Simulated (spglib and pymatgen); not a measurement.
## GdCo₅: a form to analyse

```
GdCo5
1.0
    4.99303     0.00000     0.00000
   -2.49652     4.32409     0.00000
    0.00000     0.00000     3.85716
Gd Co
1 5
Cartesian
  0.00000   0.00000   0.00000
  0.00000   2.88273   0.00000
  2.49652   1.44136   0.00000
  2.49652   0.00000   1.92858
  1.24826   2.16205   1.92858
 -1.24826   2.16205   1.92858
```

Question: Give the reciprocal lattice vectors (with 2π) and the volume of the Brillouin zone.

Answer: rows in 1/Å:
```
1.2584  0.7265  0.0000
0.0000  1.4531  0.0000
0.0000  0.0000  1.6290
```

Zone volume 2.979 Å⁻³.

Question: Reduce the Γ-centred 6×6×6 Monkhorst–Pack mesh by symmetry and time reversal: how many points are left?

Answer: 28 of 216.

Structure: Materials Project mp-1077071, relaxed with DFT. Analysis: spglib and pymatgen, 0.01 Å.
